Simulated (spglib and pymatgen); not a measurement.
# Cr₂CoSe₄: a form to analyse

```
Cr2CoSe4
1.0
    6.30175    -1.82804     0.00000
    6.30175     1.82804     0.00000
   -3.07289     0.00000     5.57227
Cr Co Se
2 1 4
Direct
  0.26043   0.26043   0.28147
  0.73957   0.73957   0.71853
  0.00000   0.00000   0.00000
  0.37158   0.37158   0.02772
  0.62842   0.62842   0.97228
  0.11496   0.11496   0.44305
  0.88504   0.88504   0.55695
```

Problem. Give the reciprocal lattice vectors (with 2π) and the volume of the Brillouin zone.

Solution. rows in 1/Å:
```
 0.4985  -1.7186   0.2749
 0.4985   1.7186   0.2749
 0.0000   0.0000   1.1276
```

Zone volume 1.932 Å⁻³.

Problem. How many irreducible k-points remain of a Γ-centred 8×8×4 mesh, with time reversal?

Solution. 78 of 256.

Coordinates from mp-1078160 of the Materials Project (computed, not measured). Analysis: spglib and pymatgen, 0.01 Å.
